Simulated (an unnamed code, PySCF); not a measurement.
Process, species as SMILES: O=C1CC(F)C1 [3-fluorocyclobutan-1-one] + 7 [H][H] (H2) -> 4 C (CH4) + F (HF) + O (H2O)
Structures are relaxed separately at B3LYP-D3(BJ)/def2-TZVP in the unnamed code, one conformer each, not searched for the lowest.

Wanted: energy of full hydrogenation (enthalpy at 298 K, with B3LYP-D3(BJ) rigid-rotor harmonic-oscillator terms from PySCF), in kcal/mol. Cores are frozen in the correlated levels unless marked. No spin-orbit coupling. Non-relativistic. CBS(X,Y): correlation extrapolated as X^-3; Hartree-Fock from the larger set. [CCSD(T)-MP2]/basis is that difference in the basis named.

RI-MP2/CBS(cc-pVTZ,cc-pVQZ)+[CCSD(T)-MP2]/cc-pVTZ (unnamed code) gives -126.6 kcal/mol.

Task: Another calculation gave -120.4 kcal/mol. Which level was it?
A. HF/def2-TZVPD (PySCF)
B. PBE-QIDH/def2-TZVPD (unnamed code)
C. B2GP-PLYP/def2-TZVPD (unnamed code)
D. r2SCAN/def2-TZVPD (unnamed code)

Result: D, r2SCAN/def2-TZVPD (unnamed code). The others give -124.8 (B2GP-PLYP), -128.3 (PBE-QIDH), -136.8 (HF) kcal/mol.
